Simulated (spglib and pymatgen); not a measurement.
Lu4CdPt structure problem

Space group F-43m (No. 216); a = 13.309 Å, b = 13.309 Å, c = 13.309 Å, α = 90.00°, β = 90.00°, γ = 90.00°

| atom | site | symmetry | x | y | z |
|---|---|---|---|---|---|
| Lu | 16e | .3m | 0.1031 | 0.1031 | 0.1031 |
| Lu | 24g | 2.mm | 0.2500 | 0.2500 | 0.5598 |
| Lu | 24f | 2.mm | 0.0000 | 0.0000 | 0.3138 |
| Cd | 16e | .3m | 0.3320 | 0.3320 | 0.3320 |
| Pt | 16e | .3m | 0.8933 | 0.8933 | 0.8933 |

**Question.** Which reflections appear in the electron diffraction pattern down [210]?

**Answer.** one of each Friedel pair, out to 0.45 1/Å (kinematic intensities, thin crystal, no double diffraction; above 0.5 % of the strongest):

| hkl | g (1/Å) | d (Å) | I (%) |
|---|---|---|---|
| 002 | 0.150 | 6.655 | 1.1 |
| 004 | 0.301 | 3.327 | 0.7 |
| 2 -4 0 | 0.336 | 2.976 | 3.0 |
| 2 -4 2 | 0.368 | 2.717 | 100 |
| 2 -4 -2 | 0.368 | 2.717 | 100 |
| 2 -4 4 | 0.451 | 2.218 | 7.5 |
| 2 -4 -4 | 0.451 | 2.218 | 7.5 |
| 006 | 0.451 | 2.218 | 7.2 |

The structure is the DFT-relaxed one (GGA, GGA+U or r2SCAN) of Materials Project entry mp-1210803. By spglib and pymatgen, symprec 0.01 Å.
